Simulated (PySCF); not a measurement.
C2H4F, SMILES [CH2]CF, multiplicity 2. Atoms are numbered in the order given.

```xyz
7

C      1.2239     0.0907     0.2279
C     -0.2299     0.3084     0.3656
F     -0.9306    -0.4109    -0.6195
H      1.6007    -0.9054     0.0322
H      1.9254     0.8973     0.3970
H     -0.4985     1.3627     0.2554
H     -0.6157    -0.0513     1.3301
```
Charge 0, spin multiplicity 2.

Geometry: TPSSh-D3(BJ)/def2-TZVP. The isomer is the one that the SMILES or the coordinates give; other isomers of the formula were not compared.

Level of theory: PySCF with PBE/pcH-1.

Unrestricted Kohn–Sham, ⟨S²⟩ = 0.753. Hyperfine tensors hold the contact and dipolar terms, without spin-orbit corrections.

Problem. Estimate the hyperfine couplings. (The exact figures need the calculation; the answer reports its results.)

Solution. 
```csv
nucleus,A(iso) (MHz),A(iso) (G),dipolar principal values (MHz)
13C no. 1,79.8,28.5,"-80.6, -80.2, 160.7"
13C no. 2,-30.7,-10.9,"-3.1, -0.8, 3.9"
19F no. 3,140.2,50.0,"-61.6, -55.2, 116.8"
1H no. 4,-58.4,-20.8,"-37.5, -0.9, 38.4"
1H no. 5,-61.9,-22.1,"-37.8, -0.9, 38.7"
1H no. 6,35.9,12.8,"-6.1, -4.3, 10.4"
1H no. 7,123.8,44.2,"-7.2, -1.2, 8.5"
```

Problem. And the g tensor (effective nuclear charges for spin-orbit coupling, GIAO)? (Estimate from the structure and the level; the computed values follow.)

Solution. principal values 2.0019, 2.0026, 2.0030; isotropic 2.0025.
